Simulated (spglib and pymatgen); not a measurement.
Space group Fd-3m, origin choice 1 (No. 227); a = b = c = 11.190 Å, α = β = γ = 90.00°

```tsv
atom	site	symmetry	x	y	z
Ta	48f	2.mm	0.0000	0.0000	0.2020
Si	16d	.-3m	0.6250	0.6250	0.6250
Ni	32e	.3m	0.4174	0.4174	0.4174
```

### Question
Which reflections appear in the electron diffraction pattern down [111]?

### Answer
one of each Friedel pair, out to 0.51 1/Å (kinematic intensities, thin crystal, no double diffraction; above 0.5 % of the strongest):

```
hkl      g (1/Å)  d (Å)  I (%)
-------  -------  -----  -----
2 0 -2     0.253  3.956    7.2
2 -2 0     0.253  3.956    7.2
0 2 -2     0.253  3.956    7.2
4 -2 -2    0.438  2.284     48
2 2 -4     0.438  2.284     48
2 -4 2     0.438  2.284     48
4 0 -4     0.506  1.978    100
4 -4 0     0.506  1.978    100
0 4 -4     0.506  1.978    100
```

Coordinates from mp-505600 of the Materials Project (computed, not measured). Worked out with spglib and pymatgen to 0.01 Å.
